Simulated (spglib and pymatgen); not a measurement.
## Tm(FeGe)2 in I4/mmm

Space group I4/mmm (No. 139); a = 3.8732 Å, b = 3.8732 Å, c = 10.8469 Å, α = 90.00°, β = 90.00°, γ = 90.00°

```
atom  site  symmetry       x       y       z
----  ----  --------  ------  ------  ------
Tm      2a     4/mmm  0.0000  0.0000  0.0000
Fe      4d      -4m2  0.0000  0.5000  0.2500
Ge      4e       4mm  0.0000  0.0000  0.3870
```

All Ge atoms are moved by 0.15 Å along [001], the rest is kept.

Task: Which space group has the crystal after this change?

Result: Tetragonal, point group 4mm (order 8, from 16), Pearson symbol tI10. Sites in one of the equivalent settings:

Space group I4mm (No. 107); a = b = 3.873 Å, c = 10.847 Å, α = β = γ = 90.00°

```tsv
atom	site	symmetry	x	y	z
Tm	2a	4mm	0.0000	0.0000	0.0000
Fe	4b	2mm.	0.0000	0.5000	0.2500
Ge	2a	4mm	0.0000	0.0000	0.6268
Ge	2a	4mm	0.0000	0.0000	0.4008
```

The structure is the DFT-relaxed one (GGA, GGA+U or r2SCAN) of Materials Project entry mp-4660. Analysis: spglib and pymatgen, 0.01 Å.
